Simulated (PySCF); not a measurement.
Gas-phase reaction: CrO2Cl2 + 4 FO = CrO2F2 + 2 ClF + 2 O2

Method: PySCF energies plus ideal-gas RRHO corrections (1 bar). † marks an energy on the PBE0/def2-TZVP geometry and frequencies. MP2 and CCSD(T) freeze the core. Open shells (unrestricted): FO (multiplicity 2), O2 (multiplicity 3); the rest are closed-shell singlets. Spin-orbit splitting is ignored; it lowers the true energy and changes the entropy of FO. MP2 isn't extrapolated to the basis-set limit. CCSD(T) isn't extrapolated to the basis-set limit. Warning, large T1 diagnostic: CrO2Cl2, CrO2F2 (CCSD(T)/def2-TZVPP†).

r2SCAN/def2-TZVP† gives ΔH°(298 K) = -866 kJ.

Problem. What do MP2/def2-TZVPP†, CCSD(T)/def2-TZVPP†, PBE0/def2-QZVP† give?

Solution. MP2/def2-TZVPP†: -925 kJ; CCSD(T)/def2-TZVPP†: -869 kJ; PBE0/def2-QZVP†: -878 kJ. For scale, ΔH°(298 K) is -866 kJ at this level, -877 kJ at ωB97M-V/def2-TZVP†, and runs from -939 to -742 kJ over the 20 levels computed.
